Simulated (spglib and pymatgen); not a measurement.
Film: DyInIr, P-62m (No. 189), a = b = 7.4381 Å, c = 3.9717 Å, α = β = 90.00°, γ = 120.00°.

Substrate: Pt, Fm-3m (No. 225), a = b = c = 3.9432 Å, α = β = γ = 90.00°; face (110).

Question: Find a small coincidence cell for low-index faces of DyInIr on Pt (110), and its misfit.

Answer: Several could match; the one computed here: lattice matching after Zur and McGill, cells up to 250 Å², about 3 % in length and 1 % in angle, strain as put on the film; geometry alone, chemistry at the interface ignored.

| film face | film meshes | substrate meshes | area (Å²) | side 1 (Å) | side 2 (Å) | angle (°) | strain 1 (%) | strain 2 (%) |
|---|---|---|---|---|---|---|---|---|
| (001) | none | – | – | – | – | – | – | – |
| (100) | 3 | 8 | 88.0 | 3.94 | 22.31 | 90.0 | -0.7 | -0.0 |
| (110) | 2 | 9 | 98.9 | 3.94 | 25.09 | 90.0 | -0.7 | -2.6 |
| (101) | none | – | – | – | – | – | – | – |

Pt: The structure is the DFT-relaxed one (GGA, GGA+U or r2SCAN) of Materials Project entry mp-126.

Structure: Materials Project mp-22723, relaxed with DFT. By spglib and pymatgen, symprec 0.01 Å.
